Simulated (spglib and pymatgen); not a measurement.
# Ba₂CaWN₄ in Fddd

Space group Fddd, origin choice 1 (No. 70); a = 10.954 Å, b = 12.108 Å, c = 18.079 Å, α = β = γ = 90.00°

```csv
atom,site,symmetry,x,y,z
Ba,16e,2..,0.3199,0.0000,0.0000
Ba,16g,..2,0.0000,0.0000,0.1115
Ca,16g,..2,0.0000,0.0000,0.3384
W,16f,.2.,0.0000,0.2427,0.0000
N,32h,1,0.0093,0.1666,0.5848
N,32h,1,0.1397,0.1511,0.0080
```

Q: How many optical modes are there at Γ, of which symmetry, and which show in IR and Raman spectra?

A: Point group mmm, 32 atoms in the primitive cell, 96 modes. Γ = 10Ag + 12B1g + 13B2g + 13B3g + 10Au + 12B1u + 13B2u + 13B3u. Acoustic: B1u + B2u + B3u. IR active: 11B1u + 12B2u + 12B3u. Raman active: 10Ag + 12B1g + 13B2g + 13B3g. Silent: 10Au. (Labels as in phonopy's character tables, standard setting.)

Structure: Materials Project mp-669377, relaxed with DFT. Worked out with spglib and pymatgen to 0.01 Å.
